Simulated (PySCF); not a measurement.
F₃Si, SMILES F[Si](F)F (connectivity only; charge and spin as stated), charge +1, multiplicity 1. Coordinates come from a TPSSh-D3(BJ)/def2-TZVP optimisation. The multiplicity is an assumed one; other spin states were not compared. The isomer is the one that the SMILES or the coordinates give; other isomers of the formula were not compared.

TDA-PBE0/def2-SVPD (PySCF) puts the lowest singlet excitations at 8.81, 9.42, 9.42, 9.87, 9.92, 9.92 eV.

### Question
What are the lowest excitation roots from ADC(2)/aug-cc-pVDZ (PySCF)? (An estimate is asked for; the answer gives what the named calculation found.)

### Answer
9.12, 9.73, 9.73, 10.27, 10.27, 10.27 eV. S1 differs by 0.31 eV (second minus first; roots are paired by order, and the bases may differ).
